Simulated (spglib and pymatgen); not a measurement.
Simulated powder pattern, Cu Kα1, λ = 1.54056 Å (kinematic, ideal powder, no thermal factors, no anomalous dispersion; the 14 strongest lines at most, above 1 %, up to 2θ = 90°):

| 2θ (°) | I/Imax (%) |
|---|---|
| 11.46 | 100 |
| 25.55 | 40 |
| 25.87 | 40 |
| 32.44 | 23 |
| 32.60 | 45 |
| 32.86 | 41 |
| 32.88 | 19 |
| 34.51 | 13 |
| 34.85 | 10 |
| 34.92 | 14 |
| 46.49 | 16 |
| 47.07 | 15 |
| 47.23 | 16 |
| 48.35 | 10 |

**Question.** Pick the candidate that matches the pattern.
A. LiNdTi2O6, Pm (No. 6), a = 5.4446 Å, b = 7.7162 Å, c = 5.5154 Å, α = γ = 90.00°, β = 90.87°
B. Na2Nd2Ti3O10, I4/mmm (No. 139), a = b = 3.8510 Å, c = 28.7714 Å, α = β = γ = 90.00°
C. Cs2Li2TiO4, P-1 (No. 2), a = 5.7854 Å, b = 5.8929 Å, c = 9.4152 Å, α = 83.67°, β = 74.39°, γ = 86.62°
D. KNdTiO4, Pbcm (No. 57), a = 13.4118 Å, b = 5.4800 Å, c = 5.4419 Å, α = β = γ = 90.00°

**Answer.** A, LiNdTi2O6, Pm (No. 6), a = 5.4446 Å, b = 7.7162 Å, c = 5.5154 Å, α = γ = 90.00°, β = 90.87°

Other candidates: KNdTiO4, DFT-relaxed, Materials Project mp-1211538; Na2Nd2Ti3O10, DFT-relaxed, Materials Project mp-6119; Cs2Li2TiO4, DFT-relaxed, Materials Project mp-8294.

The structure is the DFT-relaxed one (GGA, GGA+U or r2SCAN) of Materials Project entry mp-1105323. By spglib and pymatgen, symprec 0.01 Å.
